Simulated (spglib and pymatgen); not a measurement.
# LaGa3Pt: a form to analyse

Space group I-4m2 (No. 119); a = 4.307 Å, b = 4.307 Å, c = 10.569 Å, α = 90.00°, β = 90.00°, γ = 90.00°

| atom | site | symmetry | x | y | z |
|---|---|---|---|---|---|
| La | 2a | -4m2 | 0.0000 | 0.0000 | 0.0000 |
| Ga | 4e | 2mm. | 0.0000 | 0.0000 | 0.3808 |
| Ga | 2c | -4m2 | 0.0000 | 0.5000 | 0.2500 |
| Pt | 2d | -4m2 | 0.5000 | 0.0000 | 0.2500 |

Problem. Which reflections appear in the electron diffraction pattern down [010]?

Solution. one of each Friedel pair, out to 0.70 1/Å (kinematic intensities, thin crystal, no double diffraction; above 0.5 % of the strongest):

```json
[
 {"hkl": "002", "g (1/Å)": "0.189", "d (Å)": "5.285", "I (%)": "0.8"},
 {"hkl": "101", "g (1/Å)": "0.251", "d (Å)": "3.989", "I (%)": "4.8"},
 {"hkl": "1 0 -1", "g (1/Å)": "0.251", "d (Å)": "3.989", "I (%)": "4.8"},
 {"hkl": "103", "g (1/Å)": "0.367", "d (Å)": "2.727", "I (%)": "34"},
 {"hkl": "1 0 -3", "g (1/Å)": "0.367", "d (Å)": "2.727", "I (%)": "34"},
 {"hkl": "004", "g (1/Å)": "0.378", "d (Å)": "2.642", "I (%)": "25"},
 {"hkl": "200", "g (1/Å)": "0.464", "d (Å)": "2.154", "I (%)": "100"},
 {"hkl": "202", "g (1/Å)": "0.501", "d (Å)": "1.994", "I (%)": "1.7"},
 {"hkl": "2 0 -2", "g (1/Å)": "0.501", "d (Å)": "1.994", "I (%)": "1.7"},
 {"hkl": "105", "g (1/Å)": "0.527", "d (Å)": "1.898", "I (%)": "23"},
 {"hkl": "1 0 -5", "g (1/Å)": "0.527", "d (Å)": "1.898", "I (%)": "23"},
 {"hkl": "006", "g (1/Å)": "0.568", "d (Å)": "1.762", "I (%)": "3.7"},
 {"hkl": "204", "g (1/Å)": "0.599", "d (Å)": "1.669", "I (%)": "11"},
 {"hkl": "2 0 -4", "g (1/Å)": "0.599", "d (Å)": "1.669", "I (%)": "11"},
 {"hkl": "107", "g (1/Å)": "0.702", "d (Å)": "1.425", "I (%)": "1.7"},
 {"hkl": "1 0 -7", "g (1/Å)": "0.702", "d (Å)": "1.425", "I (%)": "1.7"}
]
```

The structure is the DFT-relaxed one (GGA, GGA+U or r2SCAN) of Materials Project entry mp-1222794. Analysis: spglib and pymatgen, 0.01 Å.
